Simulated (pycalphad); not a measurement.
Source of the numbers: pycalphad with the COST 507 light-alloy database (1999); pressure 1 atm. No gas phase is included, though pure Mg would boil below 1600 K. The database dates from 1999; later assessments differ in places, in temperatures and in the compounds included. Diffusion is slow at the low end, where real alloys seldom reach equilibrium.

Molar enthalpy of Cu-38.12Mg (wt.%) in equilibrium (SER reference):

```tsv
T (K)	H (kJ/mol)	phases
1600	41.44	LIQUID
1525	38.95	LIQUID
1450	36.46	LIQUID
1375	33.98	LIQUID
1300	31.49	LIQUID
1225	29.03	LIQUID
1150	26.58	LIQUID
1075	24.15	LIQUID
1000	21.73	LIQUID
925	19.32	LIQUID
875	17.74	LIQUID
850	16.96	LIQUID
825	4.72	CUMG2 + LAVES_C15
800	3.96	CUMG2 + LAVES_C15
775	3.21	CUMG2 + LAVES_C15
700	1.00	CUMG2 + LAVES_C15
625	-1.13	CUMG2 + LAVES_C15
550	-3.21	CUMG2 + LAVES_C15
475	-5.22	CUMG2 + LAVES_C15
400	-7.18	CUMG2 + LAVES_C15
```

Cooling from 850 K to 825 K, across the freezing range, releases 12.2 kJ/mol, or 311 J/g. The slope is 31 J/(mol K) in the liquid and 30 J/(mol K) just below the solidus, where it includes any heat of precipitation. Liquidus 834 K, solidus 825 K. Changes were sought between steps of 25 K, so a narrower field can be missed.

Database names, with the compositions (at.%) that they take in these runs: CUMG2: Mg 67 Cu 33; LAVES_C15: Cu 64-67 Mg 33-36.
